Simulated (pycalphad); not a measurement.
CALPHAD calculation (pycalphad, COST 507 light-alloy database (1999)), 1 atm. The data set is of 1999 and partly superseded. Diffusion is slow at the low end, where real alloys seldom reach equilibrium.

Molar enthalpy of Zn-1.276Mg (wt.%) in equilibrium (SER reference):

| T (°C) | H (kJ/mol) | phases |
|---|---|---|
| 577 | 22.08 | liquid |
| 547 | 21.11 | liquid |
| 517 | 20.14 | liquid |
| 487 | 19.17 | liquid |
| 457 | 18.19 | liquid |
| 427 | 17.22 | liquid |
| 417 | 16.89 | liquid |
| 407 | 16.57 | liquid |
| 397 | 15.89 | liquid + hcp (Zn) |
| 367 | 8.09 | hcp (Zn) + MG2ZN11 |
| 357 | 7.79 | hcp (Zn) + MG2ZN11 |
| 337 | 7.20 | hcp (Zn) + MG2ZN11 |
| 307 | 6.33 | hcp (Zn) + MG2ZN11 |
| 277 | 5.47 | hcp (Zn) + MG2ZN11 |
| 247 | 4.63 | hcp (Zn) + MG2ZN11 |
| 217 | 3.80 | hcp (Zn) + MG2ZN11 |
| 187 | 2.99 | hcp (Zn) + MG2ZN11 |
| 157 | 2.19 | hcp (Zn) + MG2ZN11 |
| 127 | 1.39 | hcp (Zn) + MG2ZN11 |
| 97 | 0.61 | hcp (Zn) + MG2ZN11 |
| 67 | -0.17 | hcp (Zn) + MG2ZN11 |
| 37 | -0.94 | hcp (Zn) + MG2ZN11 |

Cooling from 407 °C to 367 °C, across the freezing range, releases 8.5 kJ/mol, or 132 J/g. The slope is 32 J/(mol K) in the liquid and 30 J/(mol K) just below the solidus, where it includes any heat of precipitation. Liquidus 398 °C, solidus 367 °C. Changes were sought between steps of 10 K, so a narrower field can be missed.

Database names, with the compositions (at.%) that they take in these runs: MG2ZN11: Zn 85 Mg 15.
